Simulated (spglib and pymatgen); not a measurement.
## CsPrCdTe$_{3}$ in Cmcm

Space group Cmcm (No. 63); a = 4.6618 Å, b = 17.4005 Å, c = 12.2009 Å, α = 90.00°, β = 90.00°, γ = 90.00°

| atom | site | symmetry | x | y | z |
|---|---|---|---|---|---|
| Cs | 4c | m2m | 0.0000 | 0.2498 | 0.7500 |
| Pr | 4a | 2/m.. | 0.0000 | 0.0000 | 0.0000 |
| Cd | 4c | m2m | 0.0000 | 0.4650 | 0.2500 |
| Te | 8f | m.. | 0.0000 | 0.3772 | 0.0544 |
| Te | 4c | m2m | 0.0000 | 0.0664 | 0.2500 |

**Question.** Describe the stacking of atomic layers parallel to (001) and the surface mesh of an ideal cut.

**Answer.** Surface mesh 4.662 Å × 9.007 Å, angle 105.0°, area 40.56 Å². The stacking repeats (up to a lateral shift) every 12.201 Å. Layers (atoms within 0.1 Å grouped), per mesh:

| layer | height (Å) | atoms | gap to next (Å) |
|---|---|---|---|
| 1 | 0.00 | Te | 0.66 |
| 2 | 0.66 | Pr | 0.66 |
| 3 | 1.33 | Te | 2.39 |
| 4 | 3.71 | Cd Cs Te | 2.39 |
| 5 | 6.10 | Te | 0.66 |
| 6 | 6.76 | Pr | 0.66 |
| 7 | 7.43 | Te | 2.39 |
| 8 | 9.81 | Cd Cs Te | 2.39 |

Structure: Materials Project mp-12494, relaxed with DFT. By spglib and pymatgen, symprec 0.01 Å.
